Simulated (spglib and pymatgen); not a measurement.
Space group Cmmm (No. 65); a = 11.6326 Å, b = 11.9299 Å, c = 3.8250 Å, α = 90.00°, β = 90.00°, γ = 90.00°

| atom | site | symmetry | x | y | z |
|---|---|---|---|---|---|
| Tm | 4j | m2m | 0.5000 | 0.3136 | 0.5000 |
| Tm | 4h | 2mm | 0.1515 | 0.5000 | 0.5000 |
| Ni | 4f | ..2/m | 0.2500 | 0.2500 | 0.5000 |
| Ni | 2a | mmm | 0.0000 | 0.0000 | 0.0000 |
| Ni | 8p | ..m | 0.1070 | 0.3231 | 0.0000 |
| Ni | 8p | ..m | 0.1832 | 0.1080 | 0.0000 |
| Ni | 4h | 2mm | 0.3759 | 0.5000 | 0.5000 |
| C | 4i | m2m | 0.0000 | 0.4432 | 0.0000 |
| C | 4e | ..2/m | 0.2500 | 0.2500 | 0.0000 |

**Question.** Decompose the zone-centre vibrations into irreducible representations and say which are IR or Raman active.

**Answer.** Point group mmm, 21 atoms in the primitive cell, 63 modes. Γ = 8Ag + 8B1g + 4B2g + 4B3g + 4Au + 9B1u + 13B2u + 13B3u. Acoustic: B1u + B2u + B3u. IR active: 8B1u + 12B2u + 12B3u. Raman active: 8Ag + 8B1g + 4B2g + 4B3g. Silent: 4Au. (Labels as in phonopy's character tables, standard setting.)

Structure: Materials Project mp-1191950, relaxed with DFT. (spglib and pymatgen; tolerance 0.01 Å.)
